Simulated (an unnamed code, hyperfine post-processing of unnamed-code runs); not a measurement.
# A contact shift by hand: 23Na in Na3CuPCO7

A spin-polarised calculation (DFT, PBEsol+U, plane-wave PAW, default files (PAW set soft_2), collinear spin, scalar-relativistic; the unnamed code) with all Cu moments parallel (S = 0.5 each) puts a spin density ρ↑ − ρ↓ of -0.008857 e/Å³, counted along the moments, at one Na nucleus (2 Cu through links of 88 to 96° (3) and 97° (1)). Take g = 2, spin-only moments and Θ = 0 K (a pure Curie law); γ/2π of 23Na is 11.2688 MHz/T.

**Task.** Find the contact field, the hyperfine constant and the contact shift at 320 K and 380 K, supposing that the crystal is a paramagnet with these local moments at both.

1. A spin density ρ_s carries a moment density μB ρ_s, and the contact field is B_c = (2μ₀/3) μB ρ_s. For 1 e/Å³ that is 7.769 T, so B_c = -0.06881 T.

2. With H = A S·I summed over the ions, A = γB_c/(2πS) = 11.2688 × −0.06881 / 0.5 = -1.55 MHz.

3. In a field B0 the paramagnet reaches only a fraction of saturation, M/M_sat = g μB (S + 1) B0 / [3 k_B (T − Θ)]. At 320 K this is 2.0991e-03 per tesla, or 2.46 % at 11.7 T.

4. The shift is that fraction of B_c over B0, so B0 drops out: δ = -0.06881 × 2.0991e-03 × 10⁶ = -144 ppm at 320 K.

5. At 380 K it scales by (320 − Θ)/(380 − Θ) = 0.842, to -122 ppm.

6. The sign says that the spin at the nucleus is opposite to the Cu moments, as where spin polarisation outweighs delocalisation. Over this level and the 2 others of the session's ladder with the same moment and an open gap (any hybrids aside), the field runs from -0.0797 to -0.0688 T. Spin flips in this cell gave a rough Θ of -42 K, not relied on, which would scale the first shift by 0.88. Orbital and pseudocontact parts are not included.

Wall times in the study that this comes from, which may hold more runs than are used here (unnamed code, Na3CuPCO7, 26 atoms), all on 4 threads of Intel Xeon Platinum 8259CL at 2.50GHz (Skylake/Cascade Lake), shared host:

| run | level | k-mesh | cutoff | runs | wall time |
| --- | --- | --- | --- | --- | --- |
| relaxation of atoms and fields at the nuclei | PBEsol+U, spin-polarised | 4×3×2 | 420 eV | 1 | 3.4 min |
| SCF and fields at the nuclei | PBEsol+U, spin-polarised | 4×3×3 | 420 eV | 3 | 44 to 70 s each |
| SCF and fields at the nuclei | r2SCAN+U, spin-polarised | 4×3×3 | 500 eV | 1 | 95 s |

[Hosts, paths, dates, database ids (printed as entryN), source tags and the programs' standing remarks are cut or masked in the printed files.]
